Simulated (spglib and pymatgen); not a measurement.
A powder of DyMgPd is hexagonal.

Simulated powder pattern, Co Kα, λ = 1.79026 Å (kinematic, ideal powder, no thermal factors, no anomalous dispersion; the 18 strongest lines at most, above 1 %, up to 2θ = 90°):

| 2θ (°) | I/Imax (%) |
|---|---|
| 16.06 | 11 |
| 25.43 | 16 |
| 28.00 | 37 |
| 32.44 | 25 |
| 38.18 | 90 |
| 41.67 | 100 |
| 43.38 | 24 |
| 49.55 | 29 |
| 50.95 | 24 |
| 52.23 | 23 |
| 57.88 | 9.5 |
| 60.30 | 9.2 |
| 60.48 | 20 |
| 66.68 | 25 |
| 70.16 | 12 |
| 74.85 | 17 |
| 80.69 | 23 |
| 83.96 | 17 |

Question: Index the lines and give the lattice centring and cell parameters.

Answer: Centring P, a = 7.3997 Å, b = 7.3997 Å, c = 4.0672 Å, α = 90.00°, β = 90.00°, γ = 120.00°. Lines: 16.06° (1 0 -1 0), 25.43° (0001), 28.00° (1 1 -2 0), 32.44° (2 0 -2 0), 38.18° (1 1 -2 1), 41.67° (2 0 -2 1), 43.38° (2 1 -3 0), 49.55° (3 0 -3 0), 50.95° (2 1 -3 1), 52.23° (0002), 57.88° (2 2 -4 0), 60.30° (1 1 -2 2), 60.48° (3 1 -4 0), 66.68° (3 1 -4 1), 70.16° (2 1 -3 2), 74.85° (3 0 -3 2), 80.69° (3 2 -5 1), 83.96° (3 1 -4 2). The structure behind the pattern has space group P-62m (No. 189); the lines alone need not fix it.

Coordinates from mp-1078639 of the Materials Project (computed, not measured). (spglib and pymatgen; tolerance 0.01 Å.)
